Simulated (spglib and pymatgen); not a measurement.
```yaml
crystal:
  lattice:
    - [-2.00325, 2.00325, 4.83650]
    - [2.00325, -2.00325, 4.83650]
    - [2.00325, 2.00325, -4.83650]
  atoms:
    - { symbol: Ca, position: [0.00000, 0.00000, 0.00000] }
    - { symbol: Cu, position: [0.75000, 0.25000, 0.50000] }
    - { symbol: Cu, position: [0.25000, 0.75000, 0.50000] }
    - { symbol: P, position: [0.61878, 0.61878, 0.00000] }
    - { symbol: P, position: [0.38122, 0.38122, 0.00000] }
```

### Question
Give the reciprocal lattice vectors (with 2π) and the volume of the Brillouin zone.

### Answer
rows in 1/Å:
```
0.0000  1.5683  0.6496
1.5683  0.0000  0.6496
1.5683  1.5683  0.0000
```

Zone volume 3.195 Å⁻³.

### Question
Reduce the Γ-centred 15×15×15 Monkhorst–Pack mesh by symmetry and time reversal: how many points are left?

### Answer
288 of 3375.

The structure is the DFT-relaxed one (GGA, GGA+U or r2SCAN) of Materials Project entry mp-7422. Analysis: spglib and pymatgen, 0.01 Å.
